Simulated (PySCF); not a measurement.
Gas-phase reaction: 2 CH2F2 + 2 C2HF = 3 CH2CF2

Method: PySCF energies plus ideal-gas RRHO corrections (1 bar). † marks an energy on the PBE0/def2-TZVP geometry and frequencies. All species are closed-shell singlets.

```json
[
 {"level": "BLYP/def2-TZVP†", "ΔH°(298 K), kJ": "-353"},
 {"level": "HF/def2-TZVP†", "ΔH°(298 K), kJ": "[?]"},
 {"level": "M06-2X/def2-TZVP†", "ΔH°(298 K), kJ": "[?]"},
 {"level": "LDA/def2-TZVP†", "ΔH°(298 K), kJ": "-456"},
 {"level": "ωB97M-V/def2-TZVP†", "ΔH°(298 K), kJ": "-384"}
]
```

Task: Some entries are withheld; supply them.

Result: 
- HF/def2-TZVP†, ΔH°(298 K), kJ: -343
- M06-2X/def2-TZVP†, ΔH°(298 K), kJ: -363
